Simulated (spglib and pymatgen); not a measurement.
An unreduced description of a crystal follows.

```xyz
12
Lattice="4.4424 1.9655 6.2874 -1.2235 8.1566 6.2874 2.6436 -6.1912 0.0000" Properties=species:S:1:pos:R:3 pbc="T T T"
Li     4.3260     1.9418     6.9702
Na     5.6823     0.5420     9.0512
Na     4.3897     5.3070    11.1767
Ni     2.7907     0.2811     4.8832
Ni     1.4930     5.0374     6.9702
Ni     4.0625    -4.5542     2.7699
O      4.1919     2.2652     9.2148
O      0.1730     6.4787     6.8041
O      4.1232    -1.0849     5.0628
O      1.4377     1.6184     4.7256
O      2.8131     3.5961     7.1363
O      2.7300    -3.1882     2.5902
```

### Question
Determine the space group and list the independent atoms.

### Answer
Triclinic, point group -1, Pearson symbol aP12; the primitive cell holds 12 atoms. Sites, in one of the equivalent choices of origin:

Space group P-1 (No. 2); a = 3.022 Å, b = 6.203 Å, c = 6.739 Å, α = 72.30°, β = 77.83°, γ = 86.50°

```tsv
atom	site	symmetry	x	y	z
Na	2i	1	0.3348	0.1688	0.3310
Li	1c	-1	0.0000	0.5000	0.0000
Ni	1a	-1	0.0000	0.0000	0.0000
Ni	2i	1	0.3316	0.6629	0.3319
O	2i	1	0.2044	0.5611	0.6430
O	2i	1	0.1246	0.1074	0.6966
O	2i	1	0.4546	0.7588	0.0264
```

Coordinates from mp-1290445 of the Materials Project (computed, not measured). Analysis: spglib and pymatgen, 0.01 Å.
